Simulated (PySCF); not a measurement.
Gas-phase reaction: NH3 + SiF2 ⇌ HSiNH2 + F2

Energies from PySCF, thermal terms from the rigid-rotor harmonic-oscillator model, ideal gas at 1 bar. † marks an energy on the PBE0/def2-TZVP geometry and frequencies. CCSD(T) freezes the core. All species are closed-shell singlets. B3LYP is the form with VWN-RPA correlation. HSiNH2: computed as isolated molecules; such fragments, hydroxides, amides, oligomers or adducts are transient or little studied in the gas. CCSD(T) isn't extrapolated to the basis-set limit; its ΔH°(298 K) is 722.4 kJ in def2-SVP and 772.5 kJ in def2-TZVPP. The harmonic model lacks anharmonicity and excited electronic states, which grow with temperature; levels with a mode under 35 cm⁻¹ are left out. Internal rotation in HSiNH2 is treated as a harmonic vibration of one conformer, which makes the entropy rough.

ΔH° and ΔS° at 298 K: B3LYP/def2-TZVP† 768 kJ, -2 J/K; BLYP/def2-TZVP† 743 kJ, -2 J/K; CCSD(T)/def2-TZVPP† 773 kJ, -2 J/K.

With the heat capacities included, give log10 K (1 bar) at 600, 800, 1000, 1200, 1600 K from B3LYP/def2-TZVP†, BLYP/def2-TZVP†, CCSD(T)/def2-TZVPP†.


```csv
T (K),B3LYP/def2-TZVP†,BLYP/def2-TZVP†,CCSD(T)/def2-TZVPP†
600,-66.9,-64.8,-67.3
800,-50.2,-48.6,-50.5
1000,-40.1,-38.8,-40.3
1200,-33.4,-32.3,-33.6
1600,-24.9,-24.1,-25.1
```
